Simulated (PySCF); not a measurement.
Gas-phase reaction: 2 AlCl3.NH3 + 3 AlH2Cl = 3 AlCl3 + 2 AlH3.NH3

Method: PySCF energies (xtb for GFN2) plus ideal-gas RRHO corrections (1 bar). † marks an energy on the PBE0/def2-TZVP geometry and frequencies; other levels use their own. MP2 freezes the core. All species are closed-shell singlets. B3LYP is the form with VWN-RPA correlation. Adducts (AlCl3.NH3, AlH3.NH3) have no counterpoise correction, and HF, PBE, BLYP, B3LYP and PBE0 lack dispersion. AlH2Cl, AlH3.NH3: computed as isolated molecules; such fragments, hydroxides, amides, oligomers or adducts are transient or little studied in the gas. MP2 isn't extrapolated to the basis-set limit; its ΔH°(298 K) is 93.7 kJ in def2-SVP and 105.0 kJ in def2-TZVPP. The harmonic model lacks anharmonicity and excited electronic states, which grow with temperature; levels with a mode under 35 cm⁻¹ are left out. Soft modes under 120 cm⁻¹ make the harmonic entropy rough for AlCl3.NH3.

```tsv
level	ΔE electronic, kJ	ΔH°(298 K), kJ	ΔS°(298 K), J/K	ΔG°(600 K), kJ
B3LYP/def2-TZVP†	94	93	-23	107
GFN2-xTB	58	53	-17	64
M06-2X/def2-TZVP†	114	114	-23	128
MP2/def2-TZVPP†	106	105	-23	119
PBE/def2-SVP	94	95	-19	107
PBE/def2-TZVP†	86	85	-23	100
PBE0/def2-SVP†	102	101	-23	115
```
ΔH° is lowest at GFN2-xTB and highest at M06-2X/def2-TZVP†. No reference value is set beside these.
